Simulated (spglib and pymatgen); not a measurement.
Nb2PC in P6₃/mmc

```cif
data_C2Nb4P2
_chemical_formula_sum 'Nb4 P2 C2'
_space_group_name_H-M_alt 'P63/mmc'
_space_group_IT_number 194
_space_group_name_Hall '-P 6c 2c'
_cell_length_a 3.32032
_cell_length_b 3.32032
_cell_length_c 11.58538
_cell_angle_alpha 90.000
_cell_angle_beta 90.000
_cell_angle_gamma 120.000
loop_
_atom_site_label
_atom_site_type_symbol
_atom_site_symmetry_multiplicity
_atom_site_Wyckoff_symbol
_atom_site_fract_x
_atom_site_fract_y
_atom_site_fract_z
_atom_site_occupancy
Nb1 Nb 4 f 0.33333 0.66667 0.09997 1
P1 P 2 d 0.66667 0.33333 0.25000 1
C1 C 2 a 0.00000 0.00000 0.00000 1
```

Question: What layers does a cut along (110) meet, and what is the surface unit cell?

Answer: Surface mesh 5.751 Å × 11.585 Å, angle 90.0°, area 66.63 Å². The stacking repeats (up to a lateral shift) every 1.660 Å. Layers (atoms within 0.1 Å grouped), per mesh:

```json
[
 {"layer": "1", "height (Å)": "0.00", "atoms": "Nb4 P2 C2", "gap to next (Å)": "1.66"}
]
```

Coordinates from mp-9987 of the Materials Project (computed, not measured). Worked out with spglib and pymatgen to 0.01 Å.
